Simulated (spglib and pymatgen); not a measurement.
## Dy(FeSi)₂ in I4/mmm

Space group I4/mmm (No. 139); a = b = 3.8770 Å, c = 9.8345 Å, α = β = γ = 90.00°

| atom | site | symmetry | x | y | z |
|---|---|---|---|---|---|
| Dy | 2a | 4/mmm | 0.0000 | 0.0000 | 0.0000 |
| Fe | 4d | -4m2 | 0.0000 | 0.5000 | 0.2500 |
| Si | 4e | 4mm | 0.0000 | 0.0000 | 0.3716 |

Task: List all atoms of the conventional cell.

Result: 10 atoms, in fractional coordinates:

```json
[
 {"atom": "Dy", "x": "0.0000", "y": "0.0000", "z": "0.0000"},
 {"atom": "Dy", "x": "0.5000", "y": "0.5000", "z": "0.5000"},
 {"atom": "Fe", "x": "0.0000", "y": "0.5000", "z": "0.2500"},
 {"atom": "Fe", "x": "0.0000", "y": "0.5000", "z": "0.7500"},
 {"atom": "Fe", "x": "0.5000", "y": "0.0000", "z": "0.2500"},
 {"atom": "Fe", "x": "0.5000", "y": "0.0000", "z": "0.7500"},
 {"atom": "Si", "x": "0.0000", "y": "0.0000", "z": "0.3716"},
 {"atom": "Si", "x": "0.0000", "y": "0.0000", "z": "0.6284"},
 {"atom": "Si", "x": "0.5000", "y": "0.5000", "z": "0.1284"},
 {"atom": "Si", "x": "0.5000", "y": "0.5000", "z": "0.8716"}
]
```

Structure: Materials Project mp-4939, relaxed with DFT. Analysis: spglib and pymatgen, 0.01 Å.
